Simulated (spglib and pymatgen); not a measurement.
Simulated powder pattern, Fe Kα, λ = 1.93735 Å (kinematic, ideal powder, no thermal factors, no anomalous dispersion; the 14 strongest lines at most, above 1 %, up to 2θ = 90°):

| 2θ (°) | I/Imax (%) |
|---|---|
| 35.40 | 12 |
| 40.41 | 77 |
| 41.18 | 82 |
| 42.89 | 100 |
| 53.38 | 17 |
| 60.96 | 26 |
| 64.43 | 12 |
| 66.94 | 18 |
| 74.89 | 9.6 |
| 76.23 | 13 |
| 79.38 | 11 |
| 82.64 | 7.2 |
| 84.16 | 11 |
| 89.24 | 21 |

Problem. Which structure gives this pattern?
(A) Zr5Sb3Se, P6₃/mcm (No. 193), a = b = 8.5516 Å, c = 6.1312 Å, α = β = 90.00°, γ = 120.00°
(B) Zr5CuSb3, P6₃/mcm (No. 193), a = b = 8.6096 Å, c = 5.8322 Å, α = β = 90.00°, γ = 120.00°
(C) Ce3ZrSb5, P6₃/mcm (No. 193), a = b = 9.5415 Å, c = 6.3728 Å, α = β = 90.00°, γ = 120.00°
(D) Zr3Sb4Pt3, I-43d (No. 220), a = b = c = 9.4443 Å, α = β = γ = 90.00°

Solution. C, Ce3ZrSb5, P6₃/mcm (No. 193), a = b = 9.5415 Å, c = 6.3728 Å, α = β = 90.00°, γ = 120.00°

Other candidates: Zr5Sb3Se, DFT-relaxed, Materials Project mp-1106288; Zr5CuSb3, DFT-relaxed, Materials Project mp-1188208; Zr3Sb4Pt3, DFT-relaxed, Materials Project mp-1207448.

Structure: Materials Project mp-1213800, relaxed with DFT. Worked out with spglib and pymatgen to 0.01 Å.
